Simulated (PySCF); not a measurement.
Gas-phase reaction: 2 BHCl2 + NH3 ⇌ BCl3.NH3 + BH2Cl

Energies from PySCF, thermal terms from the rigid-rotor harmonic-oscillator model, ideal gas at 1 bar. † marks an energy on the PBE0/def2-TZVP geometry and frequencies; other levels use their own. MP2 freezes the core. All species are closed-shell singlets. Adducts (BCl3.NH3) have no counterpoise correction, and HF, PBE, BLYP, B3LYP and PBE0 lack dispersion. BCl3.NH3, BH2Cl: computed as isolated molecules; such fragments, hydroxides, amides, oligomers or adducts are transient or little studied in the gas. MP2 isn't extrapolated to the basis-set limit.

```
level               ΔH°(298 K), kJ
------------------  --------------
HF/def2-TZVP†                  -55
MP2/def2-TZVPP†                  …
PBE/def2-TZVP†                 -68
PBE0/def2-TZVP                   …
ωB97X-V/def2-TZVP†             -89
```

Problem. Some entries are withheld; supply them.

Solution. 
- MP2/def2-TZVPP†, ΔH°(298 K), kJ: -89
- PBE0/def2-TZVP, ΔH°(298 K), kJ: -80
